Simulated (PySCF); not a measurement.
Gas-phase reaction: 3 InCl + 3 HCl ⇌ InH3 + 2 InCl3

Method: PySCF energies plus ideal-gas RRHO corrections (1 bar). † marks an energy on the PBE0/def2-TZVP geometry and frequencies; other levels use their own. CCSD(T) freezes the core. All species are closed-shell singlets. B3LYP is the form with VWN-RPA correlation. In: scalar-relativistic def2 core potential, no spin-orbit coupling. InH3: computed as isolated molecules; such fragments, hydroxides, amides, oligomers or adducts are transient or little studied in the gas. CCSD(T) isn't extrapolated to the basis-set limit.

```csv
level,"ΔH°(298 K), kJ"
B3LYP/def2-TZVP†,35
CCSD(T)/def2-SVP†,-69
CCSD(T)/def2-TZVPP†,[?]
HF/def2-TZVP†,[?]
PBE/def2-SVP,[?]
ωB97M-V/def2-TZVP†,-73
```

Task: What belongs in the gaps?

Result: 
- CCSD(T)/def2-TZVPP†, ΔH°(298 K), kJ: -42
- HF/def2-TZVP†, ΔH°(298 K), kJ: -65
- PBE/def2-SVP, ΔH°(298 K), kJ: -14
